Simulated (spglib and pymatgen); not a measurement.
## EuMg$_{2}$: a form to analyse

Space group Fd-3m, origin choice 1 (No. 227); a = b = c = 8.8870 Å, α = β = γ = 90.00°

```json
[
 {"atom": "Eu", "site": "8a", "symmetry": "-43m", "x": "0.0000", "y": "0.0000", "z": "0.0000"},
 {"atom": "Mg", "site": "16d", "symmetry": ".-3m", "x": "0.6250", "y": "0.6250", "z": "0.6250"}
]
```

Question: Which lines does a powder of this crystal give with Cu Kα radiation (λ = 1.54184 Å)?

Answer: Simulated powder pattern, Cu Kα, λ = 1.54184 Å (kinematic, ideal powder, no thermal factors, no anomalous dispersion; the 30 strongest lines at most, above 1 %, up to 2θ = 90°):

```tsv
2θ (°)	d (Å)	I/Imax (%)	hkl
17.28	5.131	60	(111)
28.41	3.142	99	(220)
33.44	2.680	100	(311)
34.98	2.565	4.4	(222)
40.61	2.222	8.5	(400)
44.43	2.039	17	(331)
50.30	1.814	41	(422)
53.58	1.710	35	(511)+(333)
58.78	1.571	23	(440)
61.75	1.502	13	(531)
66.55	1.405	18	(620)
69.34	1.355	12	(533)
70.26	1.340	1.5	(622)
73.88	1.283	2.0	(444)
76.56	1.244	7.2	(711)+(551)
80.96	1.188	21	(642)
83.57	1.157	21	(731)+(553)
87.89	1.111	3.7	(800)
```

The structure is the DFT-relaxed one (GGA, GGA+U or r2SCAN) of Materials Project entry mp-1184321. (spglib and pymatgen; tolerance 0.01 Å.)
